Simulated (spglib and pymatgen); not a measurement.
# W(OF)2 in Pmc2₁

```cif
data_F4O4W2
_chemical_formula_sum 'W2 O4 F4'
_space_group_name_H-M_alt 'Pmc21'
_space_group_IT_number 26
_space_group_name_Hall 'P 2c -2'
_cell_length_a 6.51423
_cell_length_b 3.88133
_cell_length_c 7.67057
_cell_angle_alpha 90.000
_cell_angle_beta 90.000
_cell_angle_gamma 90.000
loop_
_space_group_symop_operation_xyz
  'x, y, z'
  '-x, -y, z+1/2'
  '-x, y, z'
  'x, -y, z+1/2'
loop_
_atom_site_label
_atom_site_type_symbol
_atom_site_symmetry_multiplicity
_atom_site_Wyckoff_symbol
_atom_site_fract_x
_atom_site_fract_y
_atom_site_fract_z
_atom_site_occupancy
W1 W 2 a 0.00000 0.05413 0.51404 1
O1 O 2 a 0.00000 0.49287 0.03194 1
O2 O 2 a 0.00000 0.00514 0.28373 1
F1 F 4 c 0.28052 0.01386 0.04658 1
```

### Question
How many optical modes are there at Γ, of which symmetry, and which show in IR and Raman spectra?

### Answer
Point group mm2, 10 atoms in the primitive cell, 30 modes. Γ = 9A1 + 6A2 + 6B1 + 9B2. Acoustic: A1 + B1 + B2. IR active: 8A1 + 5B1 + 8B2. Raman active: 8A1 + 6A2 + 5B1 + 8B2. Silent: none. (Labels as in phonopy's character tables, standard setting.)

### Question
State what symmetry allows for the dielectric, piezoelectric and elastic tensors.

### Answer
| Property | Value |
|---|---|
| Point group | mm2 |
| Centre of inversion | no |
| Chiral (Sohncke) group | no |
| Spontaneous polarisation | allowed, components z |
| Dielectric tensor | 3 independent; non-zero ε11, ε22, ε33 |
| Piezoelectric tensor | 5 independent; non-zero d15, d24, d31, d32, d33 |
| Elastic tensor | 9 independent; non-zero C11, C12, C13, C22, C23, C33, C44, C55, C66 |

(Cartesian frame: a along x, b in the xy plane; Voigt indices.)

The structure is the DFT-relaxed one (GGA, GGA+U or r2SCAN) of Materials Project entry mp-759764. By spglib and pymatgen, symprec 0.01 Å.
